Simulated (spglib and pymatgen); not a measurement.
```cif
data_C2Hf4Tl2
_chemical_formula_sum 'Hf4 Tl2 C2'
_space_group_name_H-M_alt 'P63/mmc'
_space_group_IT_number 194
_space_group_name_Hall '-P 6c 2c'
_cell_length_a 3.32870
_cell_length_b 3.32870
_cell_length_c 14.72818
_cell_angle_alpha 90.000
_cell_angle_beta 90.000
_cell_angle_gamma 120.000
loop_
_atom_site_label
_atom_site_type_symbol
_atom_site_symmetry_multiplicity
_atom_site_Wyckoff_symbol
_atom_site_fract_x
_atom_site_fract_y
_atom_site_fract_z
_atom_site_occupancy
Hf1 Hf 4 f 0.33333 0.66667 0.08173 1
Tl1 Tl 2 d 0.66667 0.33333 0.25000 1
C1 C 2 a 0.00000 0.00000 0.00000 1
```

What layers does a cut along (100) meet, and what is the surface unit cell?

Surface mesh 3.329 Å × 14.728 Å, angle 90.0°, area 49.03 Å². The stacking repeats (up to a lateral shift) every 2.883 Å. Layers (atoms within 0.1 Å grouped), per mesh:

```csv
layer,height (Å),atoms,gap to next (Å)
1,0.00,Hf2 Tl,0.96
2,0.96,Hf2 Tl,0.96
3,1.92,C2,0.96
```

Coordinates from mp-1078712 of the Materials Project (computed, not measured). Analysis: spglib and pymatgen, 0.01 Å.
